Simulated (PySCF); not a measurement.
Gas-phase reaction: 3 AlH₃ + Cl + 3 C₂H₃ (vinyl) ⇌ AlCl + 2 Al(CH₃)₃

Method: PySCF energies plus ideal-gas RRHO corrections (1 bar). † marks an energy on the PBE0/def2-TZVP geometry and frequencies; other levels use their own. 6-31G* has spherical d functions here. Open shells (unrestricted): Cl (multiplicity 2, electronic degeneracy 6), C₂H₃ (vinyl) (multiplicity 2); the rest are closed-shell singlets. Spin-orbit splitting is ignored; it lowers the true energy and changes the entropy of Cl. B3LYP is the form with VWN-RPA correlation. Methyl groups turn as free rotors in Al(CH₃)₃. AlH₃: computed as isolated molecules; such fragments, hydroxides, amides, oligomers or adducts are transient or little studied in the gas. The harmonic model lacks anharmonicity and excited electronic states, which grow with temperature; levels with a mode under 35 cm⁻¹ are left out.

ΔH° and ΔS° at 298 K: B3LYP/6-31G* -1497 kJ, -570 J/K; PBE/def2-SVP -1572 kJ, -567 J/K; PBE/def2-TZVP† -1569 kJ, -567 J/K.

With the heat capacities included, give log10 K (1 bar) at 800, 1200, 1600, 1800, 2500 K from B3LYP/6-31G*, PBE/def2-SVP, PBE/def2-TZVP†.


```
T (K)  B3LYP/6-31G*  PBE/def2-SVP  PBE/def2-TZVP†
-----  ------------  ------------  --------------
800            67.6          72.7            72.5
1200           34.8          38.3            38.2
1600           18.4          21.1            21.0
1800           12.9          15.4            15.3
2500            0.8           2.7             2.6
```
